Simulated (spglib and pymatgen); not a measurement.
**SmRu$_{2}$ in P6₃/mmc**

Space group P6₃/mmc (No. 194); a = b = 5.2650 Å, c = 9.0630 Å, α = β = 90.00°, γ = 120.00°

```json
[
 {"atom": "Sm", "site": "4f", "symmetry": "3m.", "x": "0.3333", "y": "0.6667", "z": "0.0675"},
 {"atom": "Ru", "site": "2a", "symmetry": "-3m.", "x": "0.0000", "y": "0.0000", "z": "0.0000"},
 {"atom": "Ru", "site": "6h", "symmetry": "mm2", "x": "0.3388", "y": "0.1694", "z": "0.2500"}
]
```

### Question
Describe the stacking of atomic layers parallel to (001) and the surface mesh of an ideal cut.

### Answer
Surface mesh 5.265 Å × 5.265 Å, angle 120.0°, area 24.01 Å². The stacking repeats (up to a lateral shift) every 9.063 Å. Layers (atoms within 0.1 Å grouped), per mesh:

```csv
layer,height (Å),atoms,gap to next (Å)
1,0.00,Ru3,1.65
2,1.65,Sm,0.61
3,2.27,Ru,0.61
4,2.88,Sm,1.65
5,4.53,Ru3,1.65
6,6.19,Sm,0.61
7,6.80,Ru,0.61
8,7.41,Sm,1.65
```

Coordinates from mp-1102438 of the Materials Project (computed, not measured). Analysis: spglib and pymatgen, 0.01 Å.
